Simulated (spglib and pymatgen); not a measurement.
```
KCrO2
1.0
    3.06015     0.00000     0.00000
   -1.53008     2.65017     0.00000
    0.00000     0.00000    11.86257
K Cr O
2 2 4
Cartesian
  0.00000   1.76678   2.96564
  1.53008   0.88339   8.89693
  0.00000   0.00000   5.93128
  0.00000   0.00000   0.00000
  0.00000   1.76678  10.85188
  1.53008   0.88339   1.01069
  1.53008   0.88339   4.92059
  0.00000   1.76678   6.94198
```

Q: Find the space group, the conventional cell and the occupied Wyckoff positions.

A: Hexagonal, point group 6/mmm, Pearson symbol hP8; the primitive cell holds 8 atoms. Sites, in one of the equivalent choices of origin:

Space group P6₃/mmc (No. 194); a = 3.060 Å, b = 3.060 Å, c = 11.863 Å, α = 90.00°, β = 90.00°, γ = 120.00°

| atom | site | symmetry | x | y | z |
|---|---|---|---|---|---|
| K | 2c | -6m2 | 0.3333 | 0.6667 | 0.2500 |
| Cr | 2a | -3m. | 0.0000 | 0.0000 | 0.0000 |
| O | 4f | 3m. | 0.6667 | 0.3333 | 0.0852 |

Coordinates from mp-1079775 of the Materials Project (computed, not measured). Worked out with spglib and pymatgen to 0.01 Å.
